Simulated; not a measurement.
Output of an unnamed-code run (abridged):

```
WARN dft: RAYON_NUM_THREADS=1 ignored (pool sized by the plan → 1); use --threads N
Pseudopotentials: kind: paw
Pseudopotential: Ca, paw, valence charge 10
Pseudopotential: Si, paw, valence charge 4
Crystal: 3 atoms, lattice volume = 90.793 Å³
Basis set: ecut = 420.4159175005146 eV, 1807 PW (Γ), exchange–correlation on 72×72×72 points (8 copies of the dense FFT grid, shifted against one another)
Bands: 16, of which v1, the nominal top of the filled ones, is band 12 counted from 1 (11 counted from 0)
Symmetry: 8 space group operations
Space group: I4mm (ITA 107), of the structure as read, at distance tolerance 4.5e-5 Å
k-points: 30 of 216 (time reversal used)
PAW frozen core: Ca, regenerated for the run's functional, and the local potential with it
PAW frozen core: Si, regenerated for the run's functional, and the local potential with it
Initial density: superposition of atomic densities (neutral atoms: chi_scale 0, normalization atom), corrected by the library's trained network
Initial wavefunctions: pseudopotential atomic-orbital guess
Eigensolver: davidson
Functional: x = pbesol(κ = 0.804, μ = 0.12345679012345678), c = pbesol(β = 0.046)
SCF iter   1: F=—  HF=-4210.321893 eV  |F-HF|=—  |Δ(HF+E_count)|=         —  Δρ=3.17e-3  dr2=1.60e-2  ethr=1.77e-3  ⟨swp⟩=7.1  Hψ=2997  notcnv=0
all-band conjugate gradients solve this SCF's bands
preconditioner: auto → none
SCF iter   2: F=—  HF=-4210.318336 eV  |F-HF|=—  |Δ(HF+E_count)|=   3.56e-3  Δρ=1.16e-3  dr2=1.10e-3  ethr=6.66e-5  ⟨swp⟩=2.0  Hψ=954  notcnv=0
SCF iter   3: F=—  HF=-4210.318303 eV  |F-HF|=—  |Δ(HF+E_count)|=   3.27e-5  Δρ=5.37e-4  dr2=2.49e-4  ethr=4.58e-6  ⟨swp⟩=3.0  Hψ=840  notcnv=0
SCF iter   4: F=—  HF=-4210.318335 eV  |F-HF|=—  |Δ(HF+E_count)|=   3.13e-5  Δρ=1.57e-4  dr2=1.68e-5  ethr=1.04e-6  ⟨swp⟩=2.0  Hψ=596  notcnv=0
SCF iter   5: F=—  HF=-4210.318337 eV  |F-HF|=—  |Δ(HF+E_count)|=   2.01e-6  Δρ=9.67e-6  dr2=1.41e-7  ethr=6.98e-8  ⟨swp⟩=2.0  Hψ=600  notcnv=0
SCF iter   6: F=-4210.318337 eV  HF=-4210.318337 eV  |F-HF|=3.69e-9  |Δ(HF+E_count)|=   1.48e-8  Δρ=4.14e-6  dr2=8.90e-9  ethr=4.17e-10  ⟨swp⟩=5.5  Hψ=2203  notcnv=0
SCF 1 converged in 6 iterations: F = -4210.318337 eV  dr2 = 8.90e-9
SCF converged after 6 iterations
Free energy (F): -4210.318337 eV
Harris-Foulkes:  -4210.318337 eV  (|F-HF|=3.69e-9)
Internal energy: -4210.317789 eV  (E = F + TS)
E sigma→0 (E₀):  -4210.318063 eV
Entropy (-TS):   -0.000548 eV (-0.183 meV/atom)
Fermi energy:    5.429661 eV
--- Per-component energies (eV) ---
  E_band       = -312.589700
  E_kinetic    = 593.365429
  E_local      = -1682.763409  (includes V_loc(G=0)·N_el)
  E_nonlocal   = 155.222687
  E_hartree    = 569.552787
  E_xc         = -324.853954
  E_vxc        = -385.514730  (∫ρ·V_xc dr)
  E_paw        = -2172.374987  (= ΣΔE_a)
  E_vpaw       = -132.004998  (= ΣTr[D̂ρ^β])
  E_aug_tail   = -0.000005  (compensation charges beyond the density's cutoff)
  E_ewald      = -1348.735486
  E_core_change = 0.269149  (= ΣΔE_core)
  E_smearing   = -0.000548  (= −TS)
  E_closure    = 0.000000  (closes the sum)
  Σ components = -4210.318337   (vs F -4210.318337, Δ=0.00e0)
--- Forces (eV/Å), atoms counted from 1 ---
  atom   1  Ca     0.00000000     0.00000000     0.08821804
  atom   2  Ca     0.00000000    -0.00000000     0.08821804
  atom   3  Si    -0.00000000     0.00000000    -0.17643623
  max |Σ_I F_I| component: 1.44e-7 eV/Å
--- Stress (GPa, compression-positive) ---
       -0.645121       0.000000       0.000000
        0.000000      -0.645121       0.000000
        0.000000       0.000000      -0.677324
  P = ⅓ Tr σ = -0.6559 GPa (-6.559 kbar)
  The stress holds the Pulay correction. Without it, at fixed plane waves, as pw.x and ABINIT print it: P = -0.6625 GPa
--- Band table (eV; the first three rows and the last of 30) ---
  k-point 0: bands = ["-35.2720", "-35.2247", "-16.4270", "-16.4270", "-16.4268", "-16.2804", "-16.2802", "-16.2802", "-1.4454", "4.7189", "4.7219", "4.7219", "6.8594", "6.9707", "6.9730", "9.9765"]
  k-point 1: bands = ["-35.2687", "-35.2278", "-16.4199", "-16.4179", "-16.4177", "-16.2936", "-16.2908", "-16.2906", "-1.2897", "4.1696", "4.7992", "4.8003", "7.0525", "7.0535", "7.7002", "9.2821"]
  k-point 2: bands = ["-35.2599", "-35.2363", "-16.3993", "-16.3926", "-16.3923", "-16.3267", "-16.3188", "-16.3185", "-0.9384", "3.4682", "4.9612", "4.9612", "7.3097", "7.3106", "7.9901", "8.6804"]
  k-point 29: bands = ["-35.2557", "-35.2400", "-16.4849", "-16.4537", "-16.4537", "-16.2618", "-16.2618", "-16.2447", "-0.5186", "3.1592", "5.1088", "5.1088", "5.6020", "6.7887", "7.7561", "9.1370"]
```

The structure:

```
CELL_PARAMETERS angstrom
      0.00000     3.56731     3.56731
      3.56731     0.00000     3.56731
      3.56731     3.56731     0.00000
ATOMIC_POSITIONS crystal
  Ca 0.75000 0.75000 0.75000
  Ca 0.25000 0.25000 0.25000
  Si 0.00701 0.00701 0.99299
```

Reconstruct the input of this run.

Other spellings and defaults could give the same log, and not every line can be read from it. The input that was run (DFT, PBEsol, plane waves, default PAW files made with PBE):

Input for the unnamed code:
```yaml
# Ca2Si
crystal:
  lattice:
    - [0.00000000, 3.56730900, 3.56730900]
    - [3.56730900, 0.00000000, 3.56730900]
    - [3.56730900, 3.56730900, 0.00000000]
  atoms:
    - { symbol: Ca, position: [0.75000000, 0.75000000, 0.75000000] }
    - { symbol: Ca, position: [0.25000000, 0.25000000, 0.25000000] }
    - { symbol: Si, position: [0.00700800, 0.00700800, -0.00700800] }
basis:
  ecutwfc: 30.9 Ry
kpoints:
  mp_grid: { grid: [6, 6, 6] }
hamiltonian:
  xc: pbesol
  pseudopotentials: { kind: paw }
scf:
  occupations: { method: fermi_dirac, width: 0.0037 Ry }
output:
  forces: true
  eigenvalues: true
  stress: true
```

The starting cell comes from a database of computed structures (which also holds hypothetical and non-ambient phases and stackings), without a prior relaxation at this level. Its lattice was rescaled by up to half a per cent. One atom was moved a little off its site on purpose. The unnamed code's pressure includes its estimate of the finite-basis (Pulay) stress. Another mesh or the band path of this cell gives a smaller gap, so this value is not converged in the mesh.

The unnamed code is a quantum-chemistry and plane-wave program.
